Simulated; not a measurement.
Related cells compared by their work function (top / bottom face where they differ).

Cell A: a slab of TiN (rock salt, Fm-3m) cut along (100), 41 atoms, square cell of 6.01 Å (36.1 Å²), symmetry P4mm, 9.7 Å thick under 16 Å of vacuum, in-plane vectors held at the crystal's; planes from bottom to top: Ti4N4 × 5 | N; added, foreign or displaced atoms, above the top plane: N bound to 1 N at 1.32 Å; partly filled levels (a metallic host or states in the gap) with PBE; spin state with PBE: no moments, k-point mesh 4×4×1.
```xyz
41
Lattice="6.0062 0.0000 0.0000 0.0000 6.0062 0.0000 0.0000 0.0000 25.5959" Properties=species:S:1:pos:R:3 pbc="T T T"
Ti     0.0000     0.0000     8.1277
Ti     0.0000     3.0031     8.1277
N      1.5016     1.5016     7.9379
N      1.5016     4.5047     7.9527
Ti     3.0031     0.0000     8.1277
Ti     3.0031     3.0031     8.1277
N      4.5047     1.5016     7.9527
N      4.5047     4.5047     7.9523
N     -0.0002    -0.0002    10.1214
Ti     1.5016     1.5016    10.1356
N     -0.0002     3.0033    10.1214
Ti     1.5016     4.5047    10.1308
N      3.0033    -0.0002    10.1214
Ti     4.5047     1.5016    10.1308
N      3.0033     3.0033    10.1214
Ti     4.5047     4.5047    10.1540
Ti    -0.0049    -0.0049    12.2249
Ti    -0.0049     3.0080    12.2249
N      1.5016     1.5016    12.2736
N      1.5016     4.5047    12.2439
Ti     3.0080    -0.0049    12.2249
Ti     3.0080     3.0080    12.2249
N      4.5047     1.5016    12.2439
N      4.5047     4.5047    12.2462
N     -0.0040    -0.0040    14.3789
Ti     1.5016     1.5016    14.3846
N     -0.0040     3.0071    14.3789
Ti     1.5016     4.5047    14.3812
N      3.0071    -0.0040    14.3789
Ti     4.5047     1.5016    14.3812
N      3.0071     3.0071    14.3789
Ti     4.5047     4.5047    14.3212
Ti    -0.0462    -0.0462    16.4172
Ti    -0.0462     3.0493    16.4172
N      1.5016     1.5016    16.3050
N      1.5016     4.5047    16.5336
Ti     3.0493    -0.0462    16.4172
Ti     3.0493     3.0493    16.4172
N      4.5047     1.5016    16.5336
N      4.5047     4.5047    16.5759
N      1.5016     1.5016    17.6260
```

Cell B: a slab of TiN (rock salt, Fm-3m) cut along (100), 11 atoms, square cell of 3.00 Å (9.0 Å²), symmetry P4mm, 9.7 Å thick under 16 Å of vacuum, in-plane vectors held at the crystal's; planes from bottom to top: TiN × 5 | N; added, foreign or displaced atoms, above the top plane: N bound to 1 N at 1.38 Å; partly filled levels (a metallic host or states in the gap) with PBE; spin state with PBE: run without spin, k-point mesh 10×10×1.
```xyz
11
Lattice="3.0031 0.0000 0.0000 0.0000 3.0031 0.0000 0.0000 0.0000 25.5959" Properties=species:S:1:pos:R:3 pbc="T T T"
Ti     0.0000     0.0000     8.1102
N      1.5016     1.5016     7.9237
N      0.0000     0.0000    10.0752
Ti     1.5016     1.5016    10.1412
Ti     0.0000     0.0000    12.1713
N      1.5016     1.5016    12.2586
N      0.0000     0.0000    14.3597
Ti     1.5016     1.5016    14.3384
Ti     0.0000     0.0000    16.7290
N      1.5016     1.5016    16.2919
N      1.5016     1.5016    17.6670
```

Computed with an electronic-structure code (plane waves, PAW), the program's default PAW set, cutoff 420 eV. The structures are at rest with PBE, within the held lattices. Neutral cells; Fermi-Dirac smearing of at most 0.05 eV in the solids, energies taken to zero width. Larger cells are relaxed from a start prepared with the learned potential CHGNet, on a coarser mesh till forces fall under 0.03 eV/Å, which some starts already meet. Cells are local rest points, mostly with their start's symmetry. No correction for cell size. A dispersion term ran beside these levels; it doesn't touch the electrons. Vacuum level less Fermi level; the slabs are metallic.

### Question
What does PBE give for the work function (top / bottom face where they differ) of each cell (eV)?

### Answer
```json
[
 {"system": "A", "PBE": "4.13 / 2.91"},
 {"system": "B", "PBE": "5.61 / 2.95"}
]
```

With PBE the top face's value of B exceeds that of A by 1.48 eV.

The program is a quantum-chemistry and plane-wave code.
